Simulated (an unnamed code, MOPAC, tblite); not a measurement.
Bond stretch in NH (anion, charge -1), lowest doublet found (which spin is the ground state isn't settled by this scan).

Computed with: CASSCF(7,5)/aug-cc-pVDZ (unnamed code); PM6, unrestricted, heats of formation (MOPAC); GFN2-xTB, 300 K electronic temperature (tblite).

Energies are in kJ/mol, each relative to the lowest point of its own curve between 0.89 and 1.27 Å, where full CI is lowest.

```
R / Å  CASSCF(7,5)         PM6    GFN2-xTB
-----  -----------  ----------  ----------
0.74         357.0       112.2       363.0
0.80         197.9        60.1       197.8
0.84         126.5        36.0       125.6
0.89          65.6        15.3        65.2
0.92          40.9         7.3        41.0
0.96          18.6         1.1        19.2
1.01           3.8         0.0         4.6
1.03           1.1         1.4         1.8
1.07           0.0         7.1         0.0
1.11           3.3  (withheld)         2.2
1.16          11.9        32.1  (withheld)
1.22    (withheld)        56.3        20.9
1.27    (withheld)        80.0        32.7
1.37          71.9       133.9        58.7
1.49    (withheld)       202.1        92.2
1.63         148.9       266.4  (withheld)
1.82         194.6       316.1       182.6
2.02         232.5       340.2       228.9
2.25         264.2       351.6       269.9
2.54         288.2       356.9       299.4
2.95             —       359.4       316.2
3.49             —       360.1       317.9
```

Question: Fill in the missing entries.

Answer: 
- 1.11, PM6: 16.4
- 1.16, GFN2-xTB: 9.0
- 1.22, CASSCF(7,5): 26.5
- 1.27, CASSCF(7,5): 40.8
- 1.49, CASSCF(7,5): 109.1
- 1.63, GFN2-xTB: 131.9

A dash means that the run gave no value there, or that the column was ended at a point which the program doubted or which failed a test of continuity chosen for this set; such a test can also cut sound points.

Where the anion isn't bound against loss of the electron, the finite basis alone holds it.
